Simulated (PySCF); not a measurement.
Ge2H5, SMILES [GeH2][GeH3], multiplicity 2.

Geometry: PBE0-D3(BJ)/def2-TZVP. The isomer is the one that the SMILES or the coordinates give; other isomers of the formula were not compared.

Two levels are set side by side: PBE/def2-TZVPD (PySCF) and B3LYP/def2-TZVPD (PySCF). Same geometry, gas phase. Differences are taken from unrounded values.

```tsv
quantity	PBE
α-spin orbital gap (eV)	4.19
β-spin orbital gap (eV)	3.46
dipole moment (D)	0.17
mean polarisability (bohr³)	75.3
```

Task: These are the PBE values. What does B3LYP give? (An estimate is asked for; the answer gives what the named calculation found.)

Result: 
| quantity | B3LYP | PBE minus B3LYP |
|---|---|---|
| α-spin orbital gap (eV) | 5.45 | -1.25 |
| β-spin orbital gap (eV) | 4.86 | -1.40 |
| dipole moment (D) | 0.16 | 0.01 |
| mean polarisability (bohr³) | 73.5 | 1.8 |
